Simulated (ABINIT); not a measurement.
## A self-consistent single point of GaSb (F-43m, 2 atoms in the cell) with ABINIT

Level of theory: PBE, norm-conserving pseudopotentials (PseudoDojo nc-sr-05 PBE standard) (plane waves; ABINIT).

This input was run:

```
# GaSb, PseudoDojo nc-sr-05 PBE standard
pp_dirpath "./"
pseudos "Ga.upf, Sb.upf"
acell 3*1.0
rprim
        -0.0000000000    5.7744682444    5.7744682444
         5.7744682444   -0.0000000000    5.7744682444
         5.7744682444    5.7744682444   -0.0000000000
natom 2
ntypat 2
znucl 31 51
typat 1 2
xred
         0.0000000000    0.0000000000    0.0000000000
         0.7500000000    0.7500000000    0.7500000000
ecut 80 Ry
occopt 7
tsmear 0.1 eV
nband 19
kptopt 1
ngkpt 9 9 9
nshiftk 1
shiftk 0 0 0
nstep 100
tolvrs 1.0e-12
prtwf 0
prtden 0
prtvol 1
enunit 2
```

The program printed (abridged):

```
 Symmetries : space group F-4 3 m (#216); Bravais cF (face-center cubic)

 -outvars: echo values of preprocessed input variables --------
            acell      1.0000000000E+00  1.0000000000E+00  1.0000000000E+00 Bohr
             ecut      4.00000000E+01 Hartree
           enunit           2
              ixc     -101130
         kptrlatt        9    0    0      0    9    0      0    0    9
          kptrlen      7.34969818E+01
            natom           2
            nband          19
            ngfft          48      48      48
             nkpt          35
            nstep         100
             nsym          24
           ntypat           2
           occopt           7
            rprim     -0.0000000000E+00  5.7744682444E+00  5.7744682444E+00
                       5.7744682444E+00 -0.0000000000E+00  5.7744682444E+00
                       5.7744682444E+00  5.7744682444E+00 -0.0000000000E+00
          spgroup         216
           tolvrs      1.00000000E-12
           tsmear      3.67493254E-03 Hartree
            typat      1  2
             xred      0.0000000000E+00  0.0000000000E+00  0.0000000000E+00
                       7.5000000000E-01  7.5000000000E-01  7.5000000000E-01
            znucl       31.00000   51.00000

== DATASET  1 ==================================================================

 Real(R)+Recip(G) space primitive vectors, cartesian coordinates (Bohr,Bohr^-1):
 R(1)=  0.0000000  5.7744682  5.7744682  G(1)= -0.0865881  0.0865881  0.0865881
 R(2)=  5.7744682  0.0000000  5.7744682  G(2)=  0.0865881 -0.0865881  0.0865881
 R(3)=  5.7744682  5.7744682  0.0000000  G(3)=  0.0865881  0.0865881 -0.0865881
 Unit cell volume ucvol=  3.8509332E+02 bohr^3
 Angles (23,13,12)=  6.00000000E+01  6.00000000E+01  6.00000000E+01 degrees

 getcut: wavevector=  0.0000  0.0000  0.0000  ngfft=  48  48  48
         ecut(hartree)=     40.000   => boxcut(ratio)=   2.06452

12 -101130 2 -1 1902                          pspcod,pspxc,lmax,lloc,mmax
     nproj     2     2     2     0

12 -101130 3 -1 1434                          pspcod,pspxc,lmax,lloc,mmax
     nproj     2     2     2     2

   2.24250819E+03                                ecore*ucvol(ha*bohr**3)

_setup2: Arith. and geom. avg. npw (full set) are    4652.267    4652.257

--- !BeginCycle
solver: {iscf: 7, nstep: 100, nline: 4, wfoptalg: 0, }
tolerances: {tolvrs: 1.00E-12, }
...

     iter   Etot(hartree)      deltaE(h)  residm     vres2
 ETOT  1  -164.82763433316    -1.648E+02 6.739E-01 2.442E+03
 ETOT  2  -166.93460508195    -2.107E+00 1.350E-01 3.821E+03
 ETOT  3  -167.32420548854    -3.896E-01 1.768E-02 7.274E+02
 ETOT  4  -167.37527171943    -5.107E-02 5.689E-03 3.269E+02
 ETOT  5  -167.41476639880    -3.949E-02 1.457E-03 1.616E+01
 ETOT  6  -167.41606445949    -1.298E-03 3.661E-03 5.550E+00
   [... 3 lines left out ...]
 ETOT 10  -167.41679215756    -4.299E-08 2.852E-03 4.605E-08
 ETOT 11  -167.41679215760    -3.442E-11 1.013E-03 7.693E-09
 ETOT 12  -167.41679215759     1.734E-12 8.790E-04 1.577E-09
 ETOT 13  -167.41679215759    -5.684E-14 2.482E-04 1.103E-10
 ETOT 14  -167.41679215759     1.648E-12 1.975E-04 8.910E-13

 At SCF step   14       vres2   =  8.91E-13 < tolvrs=  1.00E-12 =>converged.

 Cartesian components of stress tensor (hartree/bohr^3)
  sigma(1 1)= -8.35164548E-05  sigma(3 2)=  0.00000000E+00
  sigma(2 2)= -8.35164548E-05  sigma(3 1)=  0.00000000E+00
  sigma(3 3)= -8.35164548E-05  sigma(2 1)=  0.00000000E+00

 ----iterations are completed or convergence reached----

 reduced coordinates (array xred) for    2 atoms
       0.000000000000      0.000000000000      0.000000000000
       0.750000000000      0.750000000000      0.750000000000
 cartesian forces (eV/Angstrom) at end:
    1     -0.00000000000000    -0.00000000000000     0.00000000000000
    2      0.00000000000000     0.00000000000000    -0.00000000000000
 frms,max,avg= 1.9513774E-26 3.0572209E-26   0.000E+00  0.000E+00  0.000E+00 e/A
 length scales=  1.000000000000  1.000000000000  1.000000000000 bohr
              =  0.529177208590  0.529177208590  0.529177208590 angstroms
 Fermi (or HOMO) energy (hartree) =   0.10169   Average Vxc (hartree)=  -0.34674
 Eigenvalues (hartree) for nkpt=  35  k points:
 kpt#   1, nband= 19, wtk=  0.00137, kpt=  0.0000  0.0000  0.0000 (reduced coord)
  -0.96021   -0.96021   -0.96021   -0.95955   -0.95955   -0.45279   -0.45279   -0.45279
  -0.45098   -0.45098   -0.32326    0.09937    0.09937    0.09937    0.10130    0.20194
   0.20194    0.20194    0.31326
      occupation numbers for kpt#   1
   2.00000    2.00000    2.00000    2.00000    2.00000    2.00000    2.00000    2.00000
   2.00000    2.00000    2.00000    1.62731    1.62731    1.62731    1.12057    0.00000
   0.00000    0.00000    0.00000
 prteigrs : prtvol=0 or 1, do not print more k-points.

 Fermi (or HOMO) energy (eV) =   2.76715   Average Vxc (eV)=  -9.43518
 Eigenvalues (   eV  ) for nkpt=  35  k points:
 kpt#   1, nband= 19, wtk=  0.00137, kpt=  0.0000  0.0000  0.0000 (reduced coord)
 -26.12860  -26.12860  -26.12860  -26.11066  -26.11066  -12.32118  -12.32118  -12.32118
 -12.27184  -12.27184   -8.79622    2.70411    2.70411    2.70411    2.75642    5.49496
   5.49496    5.49496    8.52426
 prteigrs : prtvol=0 or 1, do not print more k-points.

--- !EnergyTerms
comment             : Components of total free energy in Hartree
kinetic             :  1.15941132204341E+02
hartree             :  5.04686891477268E+01
xc                  : -4.36361217863617E+01
Ewald energy        : -9.17483045978707E+01
psp_core            :  5.82328505063783E+00
local_psp           : -1.18097319415328E+02
non_local_psp       : -8.61681441779780E+01
internal            : -1.67416783574833E+02
'-kT*entropy'       : -8.58275955425370E-06
total_energy        : -1.67416792157593E+02
total_energy_eV     : -4.55564259601009E+03
band_energy         : -1.47786367522763E+01
...

-Cartesian components of stress tensor (GPa)         [Pressure=  2.4571E+00 GPa]
- sigma(1 1)= -2.45713852E+00  sigma(3 2)=  0.00000000E+00
- sigma(2 2)= -2.45713852E+00  sigma(3 1)=  0.00000000E+00
- sigma(3 3)= -2.45713852E+00  sigma(2 1)=  0.00000000E+00

 Calculation completed.
```

The run converged in 14 iterations.

The starting cell comes from a database of computed structures (which also holds hypothetical and non-ambient phases and stackings), without a prior relaxation at this level. Its lattice was rescaled by a random factor within 2.5 % of one. The run gives no clean gap (levels at the Fermi energy touch, overlap or are partly filled at this smearing), which alone does not show that the compound is a metal.

Cost on one core of a shared machine: roughly 90 s.
